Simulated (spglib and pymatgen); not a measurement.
A powder of V$_{4}$SiSb$_{2}$ is tetragonal.

Simulated powder pattern, Cu Kα, λ = 1.54184 Å (kinematic, ideal powder, no thermal factors, no anomalous dispersion; the 18 strongest lines at most, above 1 %, up to 2θ = 90°):

| 2θ (°) | I/Imax (%) |
|---|---|
| 27.75 | 75 |
| 28.61 | 21 |
| 36.42 | 24 |
| 38.07 | 100 |
| 38.36 | 43 |
| 38.72 | 12 |
| 40.90 | 16 |
| 42.40 | 60 |
| 53.70 | 36 |
| 53.93 | 25 |
| 55.64 | 15 |
| 67.07 | 11 |
| 69.18 | 16 |
| 72.14 | 11 |
| 73.03 | 13 |
| 78.39 | 13 |
| 80.00 | 22 |
| 85.64 | 12 |

What lattice and cell parameters give these lines?

Centring I, a = 9.8671 Å, b = 9.8671 Å, c = 4.6928 Å, α = 90.00°, β = 90.00°, γ = 90.00°. Lines: 27.75° (211), 28.61° (310), 36.42° (400), 38.07° (321), 38.36° (002), 38.72° (330), 40.90° (420), 42.40° (411), 53.70° (521), 53.93° (402), 55.64° (332), 67.07° (710)+(550), 69.18° (323), 72.14° (413), 73.03° (730), 78.39° (651), 80.00° (712)+(552), 85.64° (732). The structure behind the pattern has space group I4/mcm (No. 140); the lines alone need not fix it.

The structure is the DFT-relaxed one (GGA, GGA+U or r2SCAN) of Materials Project entry mp-9398. Worked out with spglib and pymatgen to 0.01 Å.
